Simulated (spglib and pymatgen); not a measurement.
Simulated powder pattern, Fe Kα, λ = 1.93735 Å (kinematic, ideal powder, no thermal factors, no anomalous dispersion; the 14 strongest lines at most, above 1 %, up to 2θ = 90°):

```csv
2θ (°),I/Imax (%)
25.49,31
35.92,47
36.01,79
36.17,100
37.28,29
37.93,100
38.09,71
39.22,38
39.44,23
43.38,55
43.86,22
45.68,72
61.75,21
71.94,25
```

Q: To which candidate does the pattern belong?
A. Sr5Ca3Si4, Pm (No. 6), a = 8.0876 Å, b = 4.9907 Å, c = 9.2413 Å, α = γ = 90.00°, β = 90.46°
B. SrCaAl4, F-43m (No. 216), a = b = c = 8.1352 Å, α = β = γ = 90.00°
C. Sr(CaSi3)2, C2/m (No. 12), a = 12.2047 Å, b = 3.9694 Å, c = 8.3329 Å, α = γ = 90.00°, β = 92.96°
D. SrCaS2, P4/mmm (No. 123), a = b = 4.1741 Å, c = 5.9009 Å, α = β = γ = 90.00°

A: A, Sr5Ca3Si4, Pm (No. 6), a = 8.0876 Å, b = 4.9907 Å, c = 9.2413 Å, α = γ = 90.00°, β = 90.46°

Other candidates: Sr(CaSi3)2, DFT-relaxed, Materials Project mp-1218893; SrCaAl4, DFT-relaxed, Materials Project mp-1218345; SrCaS2, DFT-relaxed, Materials Project mp-1218330.

Coordinates from mp-1218334 of the Materials Project (computed, not measured). By spglib and pymatgen, symprec 0.01 Å.
